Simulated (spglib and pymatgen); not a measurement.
Simulated powder pattern, Fe Kα, λ = 1.93735 Å (kinematic, ideal powder, no thermal factors, no anomalous dispersion; the 14 strongest lines at most, above 1 %, up to 2θ = 90°):

```
2θ (°)  I/Imax (%)
------  ----------
44.81           36
44.87           39
46.50           22
46.61           20
47.64          100
49.77           14
49.88           14
50.36           24
51.87           20
56.43           24
61.13          9.1
61.27          9.2
67.96           19
82.65          8.2
```

Which structure gives this pattern?
A) Hf7Au10, Cmce (No. 64), a = 13.2891 Å, b = 9.7931 Å, c = 9.8157 Å, α = β = γ = 90.00°
B) MgAu3, Pm-3m (No. 221), a = b = c = 4.1065 Å, α = β = γ = 90.00°
C) Hf5Ge4, Pnma (No. 62), a = 7.0137 Å, b = 13.3847 Å, c = 7.0927 Å, α = β = γ = 90.00°
D) HfIr, Pmma (No. 51), a = 4.6367 Å, b = 3.0326 Å, c = 4.9295 Å, α = β = γ = 90.00°

A, Hf7Au10, Cmce (No. 64), a = 13.2891 Å, b = 9.7931 Å, c = 9.8157 Å, α = β = γ = 90.00°

Other candidates: MgAu3, DFT-relaxed, Materials Project mp-1185846; HfIr, DFT-relaxed, Materials Project mp-1018055; Hf5Ge4, DFT-relaxed, Materials Project mp-737.

Structure: Materials Project mp-1212463, relaxed with DFT. Analysis: spglib and pymatgen, 0.01 Å.
